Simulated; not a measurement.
DFT, PBE, plane waves, the program's default PAW files, spin-polarised: K3MnCrO8, supercell, atoms displaced (from the phase in space group 160, mp-757140) (O8K3CrMn), 13 atoms, spin-polarised from a ferromagnetic start (4 μB on Cr, 5 μB on Mn), ending non-magnetic. Basis and mesh were picked for this test and aren't claimed converged.

```json
{
  "cell": "7.95, 7.95, 7.95 Å; 43.4, 43.4, 43.4°",
  "distance_to_the_nearest_atom": "1.57 to 2.82 Å",
  "task": "single point",
  "k mesh": "4×4×4",
  "hamiltonian.xc": "pbe",
  "kind_of_files": "paw",
  "scf.occupations.method": "fermi_dirac",
  "scf.occupations.width": "0.05 eV",
  "output.forces": "true",
  "magnetization.spin_polarized": "true",
  "binding of workers (--pin)": "off",
  "k-point pools (--kpoint-pools)": "1",
  "memory maximum (--max-ram)": "8GiB",
  "accuracy": "medium (default)",
  "basis.precision": "auto (default)",
  "basis.xc_grid": "2 (default)",
  "scf.eigensolver.kind": "auto (default)",
  "scf.convergence.dr2_threshold": "1e-07 (default)",
  "scf.lower_state_search": "light (default)",
  "k-points after symmetry (for each spin)": "36",
  "bands_at_the_start": "70",
  "electrons": "104",
  "plane waves at Γ": "4207",
  "cutoff (eV)": "420",
  "FFT grid": "54×54×54",
  "symmetry_operations": "1"
}
```

One run each.

All on 4 threads. Base settings, kept where nothing else is said: scf.mixing.algorithm = auto (default), scf.mixing.preconditioner = auto (default) (scf.mixing.beta, scf.mixing.ndim not set). The settings tried:
- scf.mixing.algorithm = broyden, scf.mixing.preconditioner = kerker
- scf.mixing.preconditioner = local_kerker
- scf.mixing.algorithm = broyden, scf.mixing.beta = 0.3
- scf.mixing.algorithm = msr1
- scf.mixing.algorithm = anderson, scf.mixing.ndim = 1
- scf.mixing.algorithm = broyden
- scf.mixing.preconditioner = kerker
- scf.mixing.preconditioner = kerker_dos
- the base settings
- scf.mixing.algorithm = broyden, scf.mixing.beta = 0.7
- scf.mixing.preconditioner = resta
- scf.mixing.preconditioner = none
- scf.mixing.algorithm = anderson, scf.mixing.ndim = 16
- scf.mixing.algorithm = anderson, scf.mixing.ndim = 4
- scf.mixing.algorithm = broyden, scf.mixing.beta = 1
- scf.mixing.algorithm = broyden, scf.mixing.beta = 0.1
- scf.mixing.preconditioner = ldos
- scf.mixing.algorithm = broyden, scf.mixing.preconditioner = none
- scf.mixing.algorithm = anderson

Question: Which settings need the fewest SCF iterations (all cycles of the run, searches included), which the most, and do any fail to converge?

Answer: Fewest SCF iterations (all cycles of the run, searches included), with those close behind: scf.mixing.preconditioner = ldos (17); scf.mixing.algorithm = anderson, scf.mixing.ndim = 16 (18); scf.mixing.preconditioner = local_kerker (19); scf.mixing.algorithm = broyden (20); scf.mixing.algorithm = anderson (20); scf.mixing.algorithm = broyden, scf.mixing.beta = 0.3 (20); scf.mixing.algorithm = broyden, scf.mixing.beta = 0.7 (20). Most among those that reach the base run's result: scf.mixing.algorithm = anderson, scf.mixing.ndim = 1 (57). All converged.

```
setting                                                             SCF iterations (all cycles of the run, searches included)  applications of H to a band        end
------------------------------------------------------------------  ---------------------------------------------------------  ---------------------------  ---------
scf.mixing.preconditioner = ldos                                                                                           17                       158314  converged
scf.mixing.algorithm = anderson, scf.mixing.ndim = 16                                                                      18                       165562  converged
scf.mixing.preconditioner = local_kerker                                                                                   19                       166422  converged
scf.mixing.algorithm = broyden                                                                                             20                       175062  converged
scf.mixing.algorithm = anderson                                                                                            20                       194562  converged
scf.mixing.algorithm = broyden, scf.mixing.beta = 0.3                                                                      20                       175062  converged
scf.mixing.algorithm = broyden, scf.mixing.beta = 0.7                                                                      20                       174887  converged
the base settings                                                                                                          21                       179795  converged
scf.mixing.algorithm = msr1                                                                                                21                       190950  converged
scf.mixing.preconditioner = resta                                                                                          21                       179795  converged
scf.mixing.algorithm = broyden, scf.mixing.beta = 1                                                                        21                       208582  converged
scf.mixing.preconditioner = kerker                                                                                         24                       202602  converged
scf.mixing.algorithm = anderson, scf.mixing.ndim = 4                                                                       24                       203998  converged
scf.mixing.preconditioner = none                                                                                           26                       225237  converged
scf.mixing.preconditioner = kerker_dos                                                                                     26                       226939  converged
scf.mixing.algorithm = broyden, scf.mixing.preconditioner = none                                                           26                       219053  converged
scf.mixing.algorithm = broyden, scf.mixing.preconditioner = kerker                                                         26                       219557  converged
scf.mixing.algorithm = broyden, scf.mixing.beta = 0.1                                                                      30                       246116  converged
scf.mixing.algorithm = anderson, scf.mixing.ndim = 1                                                                       57                       391840  converged
```

7 planned settings were not run, for want of time.

Keys are those of the program.
